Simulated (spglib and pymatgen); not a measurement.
This cell was written in a non-standard basis with a shifted origin.

```xyz
8
Lattice="6.3911 0.0000 5.2393 3.1956 5.5349 5.2393 -3.1956 5.5349 5.2393" Properties=species:S:1:pos:R:3 pbc="T T T"
Sc     2.3869     6.9784    10.4569
Sc     0.8102     2.3782     2.5980
Sc     0.8103     4.2477     5.2177
Sc     0.7679     9.7825    10.4569
Sc     5.5824     5.1824     7.8373
Sc     0.7679     7.9132     7.8373
Tl     5.5824     7.0029    10.4569
Tl     2.3869     5.1579     7.8373
```

### Question
Find the space group, the conventional cell and the occupied Wyckoff positions.

### Answer
Hexagonal, point group 6/mmm, Pearson symbol hP8; the primitive cell holds 8 atoms. Sites, in one of the equivalent choices of origin:

Space group P6₃/mmc (No. 194); a = b = 6.391 Å, c = 5.239 Å, α = β = 90.00°, γ = 120.00°

```tsv
atom	site	symmetry	x	y	z
Sc	6h	mm2	0.1689	0.3377	0.2500
Tl	2d	-6m2	0.6667	0.3333	0.2500
```

Structure: Materials Project mp-1186974, relaxed with DFT. (spglib and pymatgen; tolerance 0.01 Å.)
